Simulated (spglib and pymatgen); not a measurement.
**YAg₃(PS₄)₂: a form to analyse**

The cell below is in an arbitrary setting: basis, origin, orientation and order of atoms are not standard.

```yaml
crystal:
  lattice:
    - [8.61176, -4.67162, 0.00000]
    - [-8.61176, -4.67162, 0.00000]
    - [-3.38357, -4.67162, -7.92087]
  atoms:
    - { symbol: Ag, position: [0.39085, 0.69085, 0.39974] }
    - { symbol: Ag, position: [0.15705, 0.95705, 0.89974] }
    - { symbol: Ag, position: [0.19135, 0.27185, 0.92444] }
    - { symbol: Ag, position: [0.08565, 0.94665, 0.44914] }
    - { symbol: Ag, position: [0.85185, 0.21285, 0.94914] }
    - { symbol: Ag, position: [0.05135, 0.63185, 0.42444] }
    - { symbol: P, position: [0.47695, 0.17985, 0.10664] }
    - { symbol: P, position: [0.76575, 0.72385, 0.24224] }
    - { symbol: P, position: [0.28155, 0.73965, 0.74224] }
    - { symbol: P, position: [0.96115, 0.16405, 0.60664] }
    - { symbol: S, position: [0.40405, 0.23815, 0.25344] }
    - { symbol: S, position: [0.54775, 0.69375, 0.19354] }
    - { symbol: S, position: [0.36035, 0.00635, 0.69354] }
    - { symbol: S, position: [0.69495, 0.20995, 0.15534] }
    - { symbol: S, position: [0.72285, 0.50925, 0.48754] }
    - { symbol: S, position: [0.30025, 0.90315, 0.15184] }
    - { symbol: S, position: [0.48665, 0.81355, 0.59544] }
    - { symbol: S, position: [0.94245, 0.00055, 0.19704] }
    - { symbol: S, position: [0.51985, 0.39445, 0.86134] }
    - { symbol: S, position: [0.99185, 0.36645, 0.36134] }
    - { symbol: S, position: [0.19265, 0.29555, 0.65184] }
    - { symbol: S, position: [0.88235, 0.89735, 0.65534] }
    - { symbol: S, position: [0.25085, 0.53725, 0.98754] }
    - { symbol: S, position: [0.75605, 0.09015, 0.75344] }
    - { symbol: S, position: [0.83865, 0.66555, 0.09544] }
    - { symbol: S, position: [0.05005, 0.60815, 0.69704] }
    - { symbol: Y, position: [0.58665, 0.66715, 0.92444] }
    - { symbol: Y, position: [0.65605, 0.23655, 0.42444] }
```

Determine the space group and list the independent atoms.

Monoclinic, point group 2/m, Pearson symbol mS56; the primitive cell holds 28 atoms. Sites, in one of the equivalent choices of origin:

Space group C2/c (No. 15); a = 17.2235 Å, b = 9.3432 Å, c = 9.4907 Å, α = γ = 90.00°, β = 123.43°

```json
[
 {"atom": "Y", "site": "4e", "symmetry": "2", "x": "0.0000", "y": "0.0347", "z": "0.2500"},
 {"atom": "Ag", "site": "8f", "symmetry": "1", "x": "0.3474", "y": "0.1169", "z": "0.2253"},
 {"atom": "Ag", "site": "4e", "symmetry": "2", "x": "0.0000", "y": "0.4300", "z": "0.2500"},
 {"atom": "P", "site": "8f", "symmetry": "1", "x": "0.0977", "y": "0.2421", "z": "0.0678"},
 {"atom": "S", "site": "8f", "symmetry": "1", "x": "0.0413", "y": "0.1760", "z": "0.5790"},
 {"atom": "S", "site": "8f", "symmetry": "1", "x": "0.1345", "y": "0.2360", "z": "0.3131"},
 {"atom": "S", "site": "8f", "symmetry": "1", "x": "0.1251", "y": "0.4462", "z": "0.0226"},
 {"atom": "S", "site": "8f", "symmetry": "1", "x": "0.1673", "y": "0.0937", "z": "0.0191"}
]
```

Coordinates from mp-561467 of the Materials Project (computed, not measured). By spglib and pymatgen, symprec 0.01 Å.
